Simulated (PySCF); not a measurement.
Gas-phase reaction: P₂ + 4 O + 2 H ⇌ 2 HPO₂

Energies from PySCF (xtb for GFN2), thermal terms from the rigid-rotor harmonic-oscillator model, ideal gas at 1 bar. † marks an energy on the PBE0/def2-TZVP geometry and frequencies; other levels use their own. MP2 and CCSD(T) freeze the core. 6-31G* has spherical d functions here. Open shells (unrestricted): O (multiplicity 3, electronic degeneracy 9), H (multiplicity 2); the rest are closed-shell singlets. GFN2 has no spin-polarisation term. Spin-orbit splitting is ignored; it lowers the true energy and changes the entropy of O. B3LYP is the form with VWN-RPA correlation. HPO₂: computed as isolated molecules; such fragments, hydroxides, amides, oligomers or adducts are transient or little studied in the gas. MP2 isn't extrapolated to the basis-set limit; its ΔH°(298 K) is -2266.2 kJ in def2-SVP and -2531.8 kJ in def2-TZVPP. CCSD(T) isn't extrapolated to the basis-set limit; its ΔH°(298 K) is -2149.6 kJ in def2-SVP and -2396.4 kJ in def2-TZVPP. The harmonic model lacks anharmonicity and excited electronic states, which grow with temperature; levels with a mode under 35 cm⁻¹ are left out. Internal rotation in HPO₂ is treated as a harmonic vibration of one conformer, which makes the entropy rough.

ΔH° and ΔS° at 298 K: B3LYP/6-31G* -2331 kJ, -570 J/K; CCSD(T)/def2-TZVPP† -2396 kJ, -571 J/K; GFN2-xTB -4049 kJ, -570 J/K; HF/6-31G* -1353 kJ, -574 J/K; M06-2X/def2-TZVP† -2487 kJ, -571 J/K; MP2/def2-TZVPP† -2532 kJ, -571 J/K.

### Question
With the heat capacities included, give log10 K (1 bar) at 500, 600, 800, 1000, 1600 K from B3LYP/6-31G*, CCSD(T)/def2-TZVPP†, GFN2-xTB, HF/6-31G*, M06-2X/def2-TZVP†, MP2/def2-TZVPP†.

### Answer
```json
[
 {"T (K)": "500", "B3LYP/6-31G*": "213.4", "CCSD(T)/def2-TZVPP†": "220.2", "GFN2-xTB": "392.9", "HF/6-31G*": "111.0", "M06-2X/def2-TZVP†": "229.6", "MP2/def2-TZVPP†": "234.4"},
 {"T (K)": "600", "B3LYP/6-31G*": "172.6", "CCSD(T)/def2-TZVPP†": "178.3", "GFN2-xTB": "322.2", "HF/6-31G*": "87.3", "M06-2X/def2-TZVP†": "186.1", "MP2/def2-TZVPP†": "190.1"},
 {"T (K)": "800", "B3LYP/6-31G*": "121.6", "CCSD(T)/def2-TZVPP†": "125.8", "GFN2-xTB": "233.8", "HF/6-31G*": "57.4", "M06-2X/def2-TZVP†": "131.7", "MP2/def2-TZVPP†": "134.6"},
 {"T (K)": "1000", "B3LYP/6-31G*": "90.9", "CCSD(T)/def2-TZVPP†": "94.2", "GFN2-xTB": "180.6", "HF/6-31G*": "39.5", "M06-2X/def2-TZVP†": "98.9", "MP2/def2-TZVPP†": "101.3"},
 {"T (K)": "1600", "B3LYP/6-31G*": "44.7", "CCSD(T)/def2-TZVPP†": "46.7", "GFN2-xTB": "100.8", "HF/6-31G*": "12.4", "M06-2X/def2-TZVP†": "49.7", "MP2/def2-TZVPP†": "51.2"}
]
```
